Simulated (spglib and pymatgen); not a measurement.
```
CELL_PARAMETERS angstrom
      5.72026     0.00000     0.00000
     -2.86013     4.95389     0.00000
      0.00000     0.00000     7.03266
ATOMIC_POSITIONS crystal
  Sr 0.00000 0.00000 0.00000
  Sr 0.66667 0.33333 0.32628
  Sr 0.33333 0.66667 0.67372
  Mg 0.00000 0.00000 0.50000
  Ta 0.66667 0.33333 0.81894
  Ta 0.33333 0.66667 0.18106
  O  0.50000 0.00000 0.00000
  O  0.00000 0.50000 0.00000
  O  0.50000 0.50000 0.00000
  O  0.83149 0.66299 0.67295
  O  0.16851 0.33701 0.32705
  O  0.33701 0.16851 0.67295
  O  0.66299 0.83149 0.32705
  O  0.83149 0.16851 0.67295
  O  0.16851 0.83149 0.32705
```

**Question.** Give the reciprocal lattice vectors (with 2π) and the volume of the Brillouin zone.

**Answer.** rows in 1/Å:
```
1.0984  0.6342  0.0000
0.0000  1.2683  0.0000
0.0000  0.0000  0.8934
```

Zone volume 1.245 Å⁻³.

**Question.** Reduce the Γ-centred 6×6×4 Monkhorst–Pack mesh by symmetry and time reversal: how many points are left?

**Answer.** 24 of 144.

**Question.** Which high-symmetry points and path would a band plot use?

**Answer.** Several could match; the one computed here: the path of Hinuma et al. (seekpath, lattice type hP2): Γ–M, M–K, K–Γ, Γ–A, A–L, L–H, H–A, L–M, H–K.

```
point      k1      k2      k3
-----  ------  ------  ------
Γ      0.0000  0.0000  0.0000
M      0.5000  0.0000  0.0000
K      0.3333  0.3333  0.0000
A      0.0000  0.0000  0.5000
L      0.5000  0.0000  0.5000
H      0.3333  0.3333  0.5000
```

Structure: Materials Project mp-1103508, relaxed with DFT. Worked out with spglib and pymatgen to 0.01 Å.
